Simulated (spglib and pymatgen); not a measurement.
# NdNiSb in P6₃/mmc

Space group P6₃/mmc (No. 194); a = 4.3403 Å, b = 4.3403 Å, c = 8.3486 Å, α = 90.00°, β = 90.00°, γ = 120.00°

```json
[
 {"atom": "Nd", "site": "2a", "symmetry": "-3m.", "x": "0.0000", "y": "0.0000", "z": "0.0000"},
 {"atom": "Ni", "site": "2c", "symmetry": "-6m2", "x": "0.3333", "y": "0.6667", "z": "0.2500"},
 {"atom": "Sb", "site": "2d", "symmetry": "-6m2", "x": "0.6667", "y": "0.3333", "z": "0.2500"}
]
```

In the conventional cell, repeated periodically, the Nd atom at (0.0000, 0.0000, 0.0000) of the first cell is removed; no atom relaxes.

Task: What space group results, and how do the sites split?

Result: Trigonal, point group -3m (order 12, from 24), Pearson symbol hP5. Sites in one of the equivalent settings:

Space group P-3m1 (No. 164); a = 4.340 Å, b = 4.340 Å, c = 8.349 Å, α = 90.00°, β = 90.00°, γ = 120.00°

| atom | site | symmetry | x | y | z |
|---|---|---|---|---|---|
| Nd | 1b | -3m. | 0.0000 | 0.0000 | 0.5000 |
| Ni | 2d | 3m. | 0.3333 | 0.6667 | 0.2500 |
| Sb | 2d | 3m. | 0.6667 | 0.3333 | 0.2500 |

The structure is the DFT-relaxed one (GGA, GGA+U or r2SCAN) of Materials Project entry mp-1025087. By spglib and pymatgen, symprec 0.01 Å.
